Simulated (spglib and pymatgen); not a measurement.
```cif
data_O48Tb32
_chemical_formula_sum 'Tb32 O48'
_space_group_name_H-M_alt 'Ia-3'
_space_group_IT_number 206
_space_group_name_Hall '-I 2b 2c 3'
_cell_length_a 10.66458
_cell_length_b 10.66458
_cell_length_c 10.66458
_cell_angle_alpha 90.000
_cell_angle_beta 90.000
_cell_angle_gamma 90.000
loop_
_atom_site_label
_atom_site_type_symbol
_atom_site_symmetry_multiplicity
_atom_site_Wyckoff_symbol
_atom_site_fract_x
_atom_site_fract_y
_atom_site_fract_z
_atom_site_occupancy
Tb1 Tb 24 d 0.00000 0.25000 0.46824 1
Tb2 Tb 8 b 0.25000 0.25000 0.25000 1
O1 O 48 e 0.10871 0.34899 0.12092 1
```

Problem. State what symmetry allows for the dielectric, piezoelectric and elastic tensors.

Solution. 
```
Quantity                                                                               Result
------------------------  -------------------------------------------------------------------
Point group                                                                               m-3
Centre of inversion                                                                       yes
Chiral (Sohncke) group                                                                     no
Spontaneous polarisation                                                            forbidden
Dielectric tensor                                       1 independent; non-zero ε11, ε22, ε33
Piezoelectric tensor                                                                 all zero
Elastic tensor            3 independent; non-zero C11, C12, C13, C22, C23, C33, C44, C55, C66
```

(Cartesian frame: a along x, b in the xy plane; Voigt indices.)

Coordinates from mp-1056 of the Materials Project (computed, not measured). (spglib and pymatgen; tolerance 0.01 Å.)
